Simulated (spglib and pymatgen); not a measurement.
# YBe₁₃: a form to analyse

Space group Fm-3c (No. 226); a = b = c = 10.2091 Å, α = β = γ = 90.00°

```tsv
atom	site	symmetry	x	y	z
Y	8a	432	0.2500	0.2500	0.2500
Be	8b	m-3.	0.0000	0.0000	0.0000
Be	96i	m..	0.0000	0.1136	0.1762
```

List the strongest reflections for Cu Kα1 radiation (λ = 1.54056 Å).

Simulated powder pattern, Cu Kα1, λ = 1.54056 Å (kinematic, ideal powder, no thermal factors, no anomalous dispersion; the 30 strongest lines at most, above 1 %, up to 2θ = 90°):

| 2θ (°) | I/Imax (%) | hkl |
|---|---|---|
| 17.36 | 74 | (200) |
| 24.64 | 100 | (220) |
| 30.30 | 48 | (222) |
| 35.13 | 24 | (400) |
| 39.44 | 82 | (420) |
| 43.39 | 74 | (422) |
| 50.53 | 11 | (440) |
| 53.02 | 7.2 | (531) |
| 53.83 | 17 | (442)+(600) |
| 57.00 | 29 | (620) |
| 60.06 | 15 | (622) |
| 63.03 | 9.3 | (444) |
| 65.92 | 19 | (640) |
| 68.75 | 31 | (642) |
| 74.26 | 4.7 | (800) |
| 76.95 | 22 | (820)+(644) |
| 79.62 | 12 | (822)+(660) |
| 82.26 | 7.1 | (662) |
| 84.88 | 7.3 | (840) |
| 87.50 | 11 | (842) |

The structure is the DFT-relaxed one (GGA, GGA+U or r2SCAN) of Materials Project entry mp-1193534. Analysis: spglib and pymatgen, 0.01 Å.
